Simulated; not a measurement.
Gas-phase reaction in SMILES: NC1CCCCC1 -> NC1C[CH]CCC1 + H atom (the C-H bond at the site shown breaks; other sites are not compared here)
Structures are relaxed separately at B3LYP-D3(BJ)/def2-TZVP, one conformer each, not searched for the lowest.

Wanted: bond dissociation energy (electronic energy difference), in kcal/mol. Correlated levels leave the core frozen unless marked. Open shells are spin-unrestricted. Spin-orbit coupling is left out. Non-relativistic. CBS(X,Y): correlation extrapolated as X^-3; Hartree-Fock from the larger set. [CCSD(T)-MP2]/basis is that difference in the basis named.

| level | program | bond dissociation energy (kcal/mol) |
|---|---|---|
| B97M-V/def2-TZVPD | unnamed code | 103.4 |
| B3LYP-D4/def2-TZVPD | unnamed code + dftd4 | … |
| PBE0-D3(BJ)/def2-TZVPD | unnamed code + dftd3 | 101.7 |
| BHLYP-D4/def2-TZVPD | unnamed code + dftd4 | 102.6 |
| BHLYP/def2-TZVPD | unnamed code | 102.2 |
| r2SCANh-D4/def2-TZVPD | unnamed code + dftd4 | 100.2 |
| r2SCANh/def2-TZVPD | unnamed code | 100.0 |
| HSE06-D3(BJ)/def2-TZVPD | unnamed code + dftd3 | 101.6 |
| LC-wPBE-D4/def2-TZVPD | unnamed code + dftd4 | 102.1 |
| LC-wPBE/def2-TZVPD | unnamed code | 101.6 |
| wB97M-V/def2-TZVPD | unnamed code | … |
| B2GP-PLYP-D4/def2-TZVPD | unnamed code + dftd4 | … |
| B2PLYP-D4/def2-TZVPD | unnamed code + dftd4 | 103.7 |
| SCS-MP2/6-31G | unnamed code | 96.4 |
| RI-MP2/CBS(cc-pVTZ,cc-pVQZ)+[CCSD(T)-MP2]/cc-pVTZ | unnamed code | … |

Question: Fill in the missing entries.

Answer: 
- B3LYP-D4/def2-TZVPD, bond dissociation energy (kcal/mol): 103.3
- wB97M-V/def2-TZVPD, bond dissociation energy (kcal/mol): 105.8
- B2GP-PLYP-D4/def2-TZVPD, bond dissociation energy (kcal/mol): 103.9
- RI-MP2/CBS(cc-pVTZ,cc-pVQZ)+[CCSD(T)-MP2]/cc-pVTZ, bond dissociation energy (kcal/mol): 107.2
